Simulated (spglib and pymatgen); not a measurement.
```yaml
crystal:
  lattice:
    - [8.66138, 0.00000, 0.00000]
    - [-4.33069, 7.50098, 0.00000]
    - [0.00000, 0.00000, 5.87722]
  atoms:
    - { symbol: Zr, position: [0.33333, 0.66667, 0.50000] }
    - { symbol: Zr, position: [0.66667, 0.33333, 0.50000] }
    - { symbol: Zr, position: [0.66667, 0.33333, 0.00000] }
    - { symbol: Zr, position: [0.33333, 0.66667, 0.00000] }
    - { symbol: Zr, position: [0.73606, 0.00000, 0.25000] }
    - { symbol: Zr, position: [0.26394, 0.00000, 0.75000] }
    - { symbol: Zr, position: [0.73606, 0.73606, 0.75000] }
    - { symbol: Zr, position: [0.26394, 0.26394, 0.25000] }
    - { symbol: Zr, position: [0.00000, 0.73606, 0.25000] }
    - { symbol: Zr, position: [0.00000, 0.26394, 0.75000] }
    - { symbol: Ge, position: [0.00000, 0.00000, 0.50000] }
    - { symbol: Ge, position: [0.00000, 0.00000, 0.00000] }
    - { symbol: Sb, position: [0.39417, 0.00000, 0.25000] }
    - { symbol: Sb, position: [0.60583, 0.00000, 0.75000] }
    - { symbol: Sb, position: [0.39417, 0.39417, 0.75000] }
    - { symbol: Sb, position: [0.60583, 0.60583, 0.25000] }
    - { symbol: Sb, position: [0.00000, 0.39417, 0.25000] }
    - { symbol: Sb, position: [0.00000, 0.60583, 0.75000] }
```

**Question.** Give the reciprocal lattice vectors (with 2π) and the volume of the Brillouin zone.

**Answer.** rows in 1/Å:
```
0.7254  0.4188  0.0000
0.0000  0.8376  0.0000
0.0000  0.0000  1.0691
```

Zone volume 0.6496 Å⁻³.

**Question.** Reduce the Γ-centred 6×6×6 Monkhorst–Pack mesh by symmetry and time reversal: how many points are left?

**Answer.** 28 of 216.

**Question.** Which high-symmetry points and path would a band plot use?

**Answer.** This is not unique; one that fits is the path of Hinuma et al. (seekpath, lattice type hP2): Γ–M, M–K, K–Γ, Γ–A, A–L, L–H, H–A, L–M, H–K.

| point | k1 | k2 | k3 |
|---|---|---|---|
| Γ | 0.0000 | 0.0000 | 0.0000 |
| M | 0.5000 | 0.0000 | 0.0000 |
| K | 0.3333 | 0.3333 | 0.0000 |
| A | 0.0000 | 0.0000 | 0.5000 |
| L | 0.5000 | 0.0000 | 0.5000 |
| H | 0.3333 | 0.3333 | 0.5000 |

Coordinates from mp-1189075 of the Materials Project (computed, not measured). Worked out with spglib and pymatgen to 0.01 Å.
